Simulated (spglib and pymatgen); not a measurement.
NdMnSbO: a form to analyse

Space group P4/nmm, origin choice 1 (No. 129); a = b = 4.260 Å, c = 9.721 Å, α = β = γ = 90.00°

```csv
atom,site,symmetry,x,y,z
Nd,2c,4mm,0.5000,0.0000,0.1117
Mn,2b,-4m2,0.5000,0.5000,0.5000
Sb,2c,4mm,0.0000,0.5000,0.3083
O,2a,-4m2,0.0000,0.0000,0.0000
```

Which reflections appear in the electron diffraction pattern down [011]?

one of each Friedel pair, out to 0.90 1/Å (kinematic intensities, thin crystal, no double diffraction; above 0.5 % of the strongest):

```
hkl     g (1/Å)  d (Å)  I (%)
------  -------  -----  -----
0 1 -1    0.256  3.902    0.8
1 1 -1    0.348  2.877     14
1 -1 1    0.348  2.877     14
200       0.470  2.130    100
0 2 -2    0.513  1.951    0.8
1 2 -2    0.564  1.774     26
1 -2 2    0.564  1.774     26
3 1 -1    0.749  1.334    3.3
3 -1 1    0.749  1.334    3.3
0 3 -3    0.769  1.301    8.6
1 3 -3    0.804  1.244    1.6
1 -3 3    0.804  1.244    1.6
3 2 -2    0.871  1.148     10
3 -2 2    0.871  1.148     10
2 3 -3    0.901  1.110    5.9
2 -3 3    0.901  1.110    5.9
```

Structure: Materials Project mp-18755, relaxed with DFT. Worked out with spglib and pymatgen to 0.01 Å.
